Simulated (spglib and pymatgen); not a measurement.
Simulated powder pattern, Co Kα, λ = 1.79026 Å (kinematic, ideal powder, no thermal factors, no anomalous dispersion; the 14 strongest lines at most, above 1 %, up to 2θ = 90°):

| 2θ (°) | I/Imax (%) |
|---|---|
| 23.00 | 10 |
| 26.81 | 8.4 |
| 33.61 | 100 |
| 34.44 | 50 |
| 41.82 | 21 |
| 49.50 | 26 |
| 53.54 | 21 |
| 59.56 | 10 |
| 61.17 | 36 |
| 72.61 | 8.4 |
| 75.89 | 15 |
| 82.43 | 8.1 |
| 82.90 | 9.0 |
| 83.74 | 6.7 |

**Question.** Pick the candidate that matches the pattern.
(A) CsSrI3, Cmcm (No. 63), a = 4.8806 Å, b = 16.2584 Å, c = 12.3293 Å, α = β = γ = 90.00°
(B) SrIF, P4/nmm, origin choice 1 (No. 129), a = b = 4.2761 Å, c = 8.9788 Å, α = β = γ = 90.00°
(C) KSrI3, Cmcm (No. 63), a = 4.7473 Å, b = 15.5158 Å, c = 12.0534 Å, α = β = γ = 90.00°
(D) SrMgF4, Cmc2₁ (No. 36), a = 3.9936 Å, b = 14.6054 Å, c = 5.6875 Å, α = β = γ = 90.00°

**Answer.** B, SrIF, P4/nmm, origin choice 1 (No. 129), a = b = 4.2761 Å, c = 8.9788 Å, α = β = γ = 90.00°

Other candidates: SrMgF4, DFT-relaxed, Materials Project mp-1095258; KSrI3, DFT-relaxed, Materials Project mp-1205548; CsSrI3, DFT-relaxed, Materials Project mp-1080232.

Coordinates from mp-23046 of the Materials Project (computed, not measured). Analysis: spglib and pymatgen, 0.01 Å.
